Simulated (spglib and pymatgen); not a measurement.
```cif
data_Li16O32Ti16
_chemical_formula_sum 'Li16 Ti16 O32'
_space_group_name_H-M_alt 'Fd-3m :1'
_space_group_IT_number 227
_space_group_name_Hall 'F 4d 2 3 -1d'
_cell_length_a 8.29804
_cell_length_b 8.29804
_cell_length_c 8.29804
_cell_angle_alpha 90.000
_cell_angle_beta 90.000
_cell_angle_gamma 90.000
loop_
_atom_site_label
_atom_site_type_symbol
_atom_site_symmetry_multiplicity
_atom_site_Wyckoff_symbol
_atom_site_fract_x
_atom_site_fract_y
_atom_site_fract_z
_atom_site_occupancy
Li1 Li 16 c 0.12500 0.12500 0.12500 1
Ti1 Ti 16 d 0.62500 0.62500 0.62500 1
O1 O 32 e 0.37879 0.37879 0.37879 1
```

Task: How many optical modes are there at Γ, of which symmetry, and which show in IR and Raman spectra?

Result: Point group m-3m, 16 atoms in the primitive cell, 48 modes. Γ = A1g + Eg + T1g + 2T2g + 3A2u + 3Eu + 6T1u + 3T2u. Acoustic: T1u. IR active: 5T1u. Raman active: A1g + Eg + 2T2g. Silent: T1g + 3A2u + 3Eu + 3T2u. (Labels as in phonopy's character tables, standard setting.)

Task: Which tensor components does the point group allow?

Result: Point group: m-3m
Centre of inversion: yes
Chiral (Sohncke) group: no
Spontaneous polarisation: forbidden
Dielectric tensor: 1 independent; non-zero ε11, ε22, ε33
Piezoelectric tensor: all zero
Elastic tensor: 3 independent; non-zero C11, C12, C13, C22, C23, C33, C44, C55, C66

(Cartesian frame: a along x, b in the xy plane; Voigt indices.)

Structure: Materials Project mp-6944, relaxed with DFT. Analysis: spglib and pymatgen, 0.01 Å.
